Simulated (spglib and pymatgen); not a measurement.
MnAg$_{2}$GeTe$_{4}$ in I-42m

```cif
data_Ag4Ge2Mn2Te8
_chemical_formula_sum 'Mn2 Ag4 Ge2 Te8'
_space_group_name_H-M_alt 'I-42m'
_space_group_IT_number 121
_space_group_name_Hall 'I -4 2'
_cell_length_a 6.27882
_cell_length_b 6.27882
_cell_length_c 12.97420
_cell_angle_alpha 90.000
_cell_angle_beta 90.000
_cell_angle_gamma 90.000
loop_
_atom_site_label
_atom_site_type_symbol
_atom_site_symmetry_multiplicity
_atom_site_Wyckoff_symbol
_atom_site_fract_x
_atom_site_fract_y
_atom_site_fract_z
_atom_site_occupancy
Mn1 Mn 2 a 0.00000 0.00000 0.00000 1
Ag1 Ag 4 d 0.00000 0.50000 0.25000 1
Ge1 Ge 2 b 0.00000 0.00000 0.50000 1
Te1 Te 8 i 0.24483 0.24483 0.38033 1
```

### Question
Do the factor-group analysis of the Γ-point phonons.

### Answer
Point group -42m, 8 atoms in the primitive cell, 24 modes. Γ = 2A1 + A2 + 2B1 + 5B2 + 7E. Acoustic: B2 + E. IR active: 4B2 + 6E. Raman active: 2A1 + 2B1 + 4B2 + 6E. Silent: A2. (Labels as in phonopy's character tables, standard setting.)

The structure is the DFT-relaxed one (GGA, GGA+U or r2SCAN) of Materials Project entry mp-1025568. (spglib and pymatgen; tolerance 0.01 Å.)
